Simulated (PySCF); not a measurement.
C3H10SSi, SMILES `C[Si](C)(C)S` (C–Si–S–H torsion 180°), neutral singlet in the gas phase. 

Z-matrix (Å, degrees):
```
Si
C 1 1.8716
H 2 1.0914 1 111.23
H 2 1.0914 3 108.12 1 122.40
H 2 1.0927 3 107.95 4 116.54
C 1 1.8732 2 111.06 3 179.01
H 6 1.0910 1 110.95 2 -56.97
H 6 1.0919 7 107.90 1 121.99
H 6 1.0934 7 108.29 8 116.43
C 1 1.8732 2 111.05 3 -58.38
H 10 1.0910 1 110.95 2 56.90
H 10 1.0919 11 107.90 1 -121.99
H 10 1.0934 11 108.29 12 -116.43
S 1 2.1677 2 104.48 3 60.32
H 14 1.3441 1 95.39 2 179.97
```
Charge 0, multiplicity 1.

All levels are single points at this geometry (B3LYP-D3(BJ)/def2-TZVP); Pople sets use spherical d functions. Orbital energies aren't observables, and empty levels follow the basis.

B3LYP/6-311+G** in PySCF gives gap (eV) = 6.33.

Problem. Estimate the gap (eV) from each of these levels: B3LYP-D3(BJ)/def2-TZVP in PySCF; B3LYP/6-31G* in PySCF; B3LYP/LANL2DZ in PySCF; BP86/6-31G* in PySCF; PBE/6-31G* in PySCF.

Solution. 
```csv
level,gap (eV)
B3LYP-D3(BJ)/def2-TZVP in PySCF,6.98
B3LYP/6-31G* in PySCF,7.63
B3LYP/LANL2DZ in PySCF,8.02
BP86/6-31G* in PySCF,5.93
PBE/6-31G* in PySCF,5.93
```
